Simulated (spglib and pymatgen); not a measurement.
# Lu₄NiB₁₃ in P4/mnc

```cif
data_B26Lu8Ni2
_chemical_formula_sum 'Lu8 Ni2 B26'
_space_group_name_H-M_alt 'P4/mnc'
_space_group_IT_number 128
_space_group_name_Hall '-P 4 2n'
_cell_length_a 7.21999
_cell_length_b 7.21999
_cell_length_c 6.75412
_cell_angle_alpha 90.000
_cell_angle_beta 90.000
_cell_angle_gamma 90.000
loop_
_atom_site_label
_atom_site_type_symbol
_atom_site_symmetry_multiplicity
_atom_site_Wyckoff_symbol
_atom_site_fract_x
_atom_site_fract_y
_atom_site_fract_z
_atom_site_occupancy
Lu1 Lu 8 h 0.18487 0.32013 0.00000 1
Ni1 Ni 2 a 0.00000 0.00000 0.00000 1
B1 B 2 b 0.00000 0.00000 0.50000 1
B2 B 8 g 0.40916 0.09084 0.25000 1
B3 B 16 i 0.17146 0.03956 0.25659 1
```

Task: Do the factor-group analysis of the Γ-point phonons.

Result: Point group 4/mmm, 36 atoms in the primitive cell, 108 modes. Γ = 6A1g + 7A2g + 7B1g + 6B2g + 11Eg + 7A1u + 8A2u + 6B1u + 5B2u + 17Eu. Acoustic: A2u + Eu. IR active: 7A2u + 16Eu. Raman active: 6A1g + 7B1g + 6B2g + 11Eg. Silent: 7A2g + 7A1u + 6B1u + 5B2u. (Labels as in phonopy's character tables, standard setting.)

Task: Can this crystal be polar, piezoelectric or chiral, and how many independent tensor components has it?

Result: 
```
Property                                                                                Value
------------------------  -------------------------------------------------------------------
Point group                                                                             4/mmm
Centre of inversion                                                                       yes
Chiral (Sohncke) group                                                                     no
Spontaneous polarisation                                                            forbidden
Dielectric tensor                                       2 independent; non-zero ε11, ε22, ε33
Piezoelectric tensor                                                                 all zero
Elastic tensor            6 independent; non-zero C11, C12, C13, C22, C23, C33, C44, C55, C66
```

(Cartesian frame: a along x, b in the xy plane; Voigt indices.)

Structure: Materials Project mp-1200891, relaxed with DFT. By spglib and pymatgen, symprec 0.01 Å.
